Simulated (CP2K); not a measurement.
**Several settings converged on InSb (R3m, 2 atoms in the cell)**

```yaml
crystal:
  lattice:
    - [4.56831, 0.00000, 0.00000]
    - [2.28415, 3.95627, 0.00000]
    - [2.28415, 1.31876, 3.73001]
  atoms:
    - { symbol: In, position: [0.00447, 0.00447, 0.00447] }
    - { symbol: Sb, position: [0.25000, 0.25000, 0.25000] }
```

Base method: CP2K with LDA (Pade form), GPW, DZVP-MOLOPT-SR-GTH basis, GTH-PADE potentials (GTH_POTENTIALS).

Base settings: CUTOFF = 500 Ry; REL_CUTOFF = 40 Ry; SMEAR/METHOD = FERMI_DIRAC; ELECTRONIC_TEMPERATURE = 116.05 K; KPOINTS/SCHEME = MONKHORST-PACK 3 3 3; XC_FUNCTIONAL = PADE; In/BASIS_SET = DZVP-MOLOPT-SR-GTH-q13; In/POTENTIAL = GTH-PADE-q13; Sb/BASIS_SET = DZVP-MOLOPT-SR-GTH-q5; Sb/POTENTIAL = GTH-PADE-q5.

**The k-point mesh at a smearing width of 0.02 eV**

In this ladder: ELECTRONIC_TEMPERATURE = 232.09 K.

```tsv
KPOINTS/SCHEME	free energy less the last step's (meV/atom)	pressure (GPa)	largest difference of a force vector from the last step's (eV/Å)
MONKHORST-PACK 3 3 3	250.58	1.77	0.075
MACDONALD 4 4 4 0.125 0.125 0.125	78.89	0.62	0.029
MONKHORST-PACK 5 5 5	28.77	0.28	0.014
MACDONALD 6 6 6 0.08333333333 0.08333333333 0.08333333333	11.55	0.16	0.007
MONKHORST-PACK 7 7 7	4.85	0.12	0.004
MACDONALD 8 8 8 0.0625 0.0625 0.0625	1.98	0.10	0.002
MACDONALD 10 10 10 0.05 0.05 0.05	0.00	0.09	0.000
```

Coarsest KPOINTS/SCHEME that holds the free energy within 1 meV/atom: not settled: the last two steps still differ by 2.0 meV/atom, over half the tolerance, so the ladder does not show it.

Coarsest KPOINTS/SCHEME that holds the pressure within 0.1 GPa of the last step, with all finer ones: MACDONALD 6 6 6 0.08333333333 0.08333333333 0.08333333333; the step before is off by 0.19 GPa.

Coarsest KPOINTS/SCHEME that holds the forces within 0.01 eV/Å of the last step, with all finer ones: MACDONALD 6 6 6 0.08333333333 0.08333333333 0.08333333333; the step before is off by 0.014 eV/Å.

**The width of Gaussian smearing**

In this ladder: SMEAR/METHOD = GAUSSIAN; ELECTRONIC_TEMPERATURE = default; KPOINTS/SCHEME = MONKHORST-PACK 5 5 5.

Narrow widths need finer meshes than wide ones, so the last steps can hold mesh noise.

```csv
SIGMA,free energy less the last step's (meV/atom),energy extrapolated to zero width less the last step's (meV/atom)
1 eV,-39.90,17.56
0.5 eV,-5.61,2.14
0.3 eV,-1.51,0.02
0.2 eV,-0.72,-0.27
0.1 eV,-0.23,-0.11
0.05 eV,0.00,0.00
```

Widest SIGMA that holds the free energy within 1 meV/atom of the last step, with all finer ones: 0.2 eV; the step before is off by 1.5 meV/atom.

Widest SIGMA that holds the energy extrapolated to zero width within 1 meV/atom of the last step, with all finer ones: 0.3 eV; the step before is off by 2.1 meV/atom.

**The width of Fermi-Dirac smearing**

In this ladder: KPOINTS/SCHEME = MONKHORST-PACK 5 5 5.

Narrow widths need finer meshes than wide ones, so the last steps can hold mesh noise.

| ELECTRONIC_TEMPERATURE | free energy less the last step's (meV/atom) | energy extrapolated to zero width less the last step's (meV/atom) |
|---|---|---|
| 11604.5 K | -585.08 | 151.04 |
| 5802.26 K | -89.76 | 37.31 |
| 2320.9 K | -5.59 | 2.58 |
| 1160.45 K | 0.00 | 0.00 |

Widest ELECTRONIC_TEMPERATURE that holds the energy extrapolated to zero width within 2 meV/atom: not settled: the last two steps still differ by 2.6 meV/atom, over half the tolerance, so the ladder does not show it.

Widest ELECTRONIC_TEMPERATURE that holds the free energy within 5 meV/atom: not settled: the last two steps still differ by 5.6 meV/atom, over half the tolerance, so the ladder does not show it.

On the base run: the starting cell has typed, rounded lattice constants, without a prior relaxation at this level. Its lattice was rescaled by up to half a per cent. One atom was moved a little off its site on purpose. Values carry the incompleteness of an atom-centred basis. The run gives no clean gap (levels at the Fermi energy touch, overlap or are partly filled at this smearing), which alone does not show that the compound is a metal. Without a gap this mesh is coarse (it stands for a supercell whose shortest vector is 14 Å).
